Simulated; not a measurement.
## Several settings converged on TiO2 (Cmm2, 6 atoms in the cell)

```
CELL_PARAMETERS angstrom
      4.57623     0.00000     0.00000
      0.00000     4.57623     0.00000
      0.00000     0.00000     2.95112
ATOMIC_POSITIONS crystal
  Ti 0.00000 0.00000 0.01694
  Ti 0.50000 0.50000 0.50000
  O  0.30500 0.30500 0.00000
  O  0.80500 0.19500 0.50000
  O  0.19500 0.80500 0.50000
  O  0.69500 0.69500 0.00000
```

Base method: PBE, PAW files (plane waves).

Base settings: basis.ecutwfc = 420 eV; kpoints.mp_grid.grid = 5 5 7; hamiltonian.xc = pbe; hamiltonian.pseudopotentials = {kind: paw} (the program's default PAW files); scf.occupations.method = fermi_dirac; scf.occupations.width = 0.05 eV.

The count of work is k-points × plane waves × bands × iterations; it is no time. 

**The cutoff for other potential files**

Level: DFT, PBE, plane waves, norm-conserving files (source: dft).

In this ladder: hamiltonian.pseudopotentials = {kind: nc, source: dft}.

The second cell is the first with its lattice scaled by 0.98.

The mesh stays at the base's, so the ladder's end is converged at best in this setting alone.

The first pressure column holds the program's estimate of the finite-basis (Pulay) stress, which hides part of the cutoff error; the other is without it.

| basis.ecutwfc | free energy less the last step's (meV/atom) | energy of the compressed cell less the first (meV/atom) | pressure (GPa) | pressure without the Pulay estimate (GPa) | largest difference of a force vector from the last step's (eV/Å) | count of work / last |
|---|---|---|---|---|---|---|
| 560 eV | 4988.47 | 71.57 | 11.07 | -195.46 | 0.684 | 0.098 |
| 680 eV | 1825.76 | 98.20 | 15.26 | -106.42 | 0.550 | 0.15 |
| 870 eV | 258.14 | 58.78 | 7.24 | -20.43 | 0.081 | 0.21 |
| 1055 eV | 17.44 | 61.66 | 7.81 | 4.48 | 0.003 | 0.28 |
| 1240 eV | 0.99 | 61.26 | 7.71 | 7.64 | 0.000 | 0.36 |
| 1490 eV | 0.57 | 61.25 | 7.71 | 7.68 | 0.000 | 0.47 |
| 1860 eV | 0.30 | 61.24 | 7.71 | 7.70 | 0.000 | 0.65 |
| 2480 eV | 0.00 | 61.24 | 7.71 | 7.70 | 0.000 | 1.0 |

Coarsest basis.ecutwfc that holds the pressure within 0.05 GPa of the last step, with all finer ones: 1240 eV, at 0.36 of the last step's count of work; the step before is off by 0.10 GPa.

Coarsest basis.ecutwfc that holds the energy of the compressed cell less the first within 2 meV/atom of the last step, with all finer ones: 1055 eV, at 0.28 of the last step's count of work; the step before is off by 2.5 meV/atom.

Coarsest basis.ecutwfc that holds the forces within 0.005 eV/Å of the last step, with all finer ones: 1055 eV, at 0.28 of the last step's count of work; the step before is off by 0.081 eV/Å.

The energy difference between the two cells stays within 1 meV/atom of the last step's from 1055 eV on, the total only from 1240 eV on: much of the error is common to both cells and cancels.

At the lowest cutoff the pressure without the Pulay estimate lies 203 GPa under the last step's, the usual sign of Pulay stress in an incomplete plane-wave basis.

**The relaxed cell against the cutoff**

On TiO2 (P4_2/mnm, 6 atoms in the cell): atoms on their sites.

In this ladder: relax = cell and atoms.

The mesh stays at the base's, so the ladder's end is converged at best in this setting alone.

```tsv
basis.ecutwfc	relaxed volume (Å³/atom)	relaxation steps
250 eV	10.340	20
295 eV	10.580	14
355 eV	10.653	11
420 eV	10.651	8
505 eV	10.651	6
630 eV	10.650	6
840 eV	10.650	6
```

Coarsest basis.ecutwfc that holds the relaxed volume within 0.053 Å³/atom of the last step, with all finer ones: 355 eV; the step before is off by 0.070 Å³/atom.

At the lowest cutoff the cell relaxes to a volume 2.9 % smaller than at the highest. The program relaxes on a stress corrected for the finite basis.

On the base run: the starting cell has typed, rounded lattice constants, without a prior relaxation at this level. Its lattice was rescaled by up to half a per cent. One atom was moved a little off its site on purpose.

Keys are those of the program.
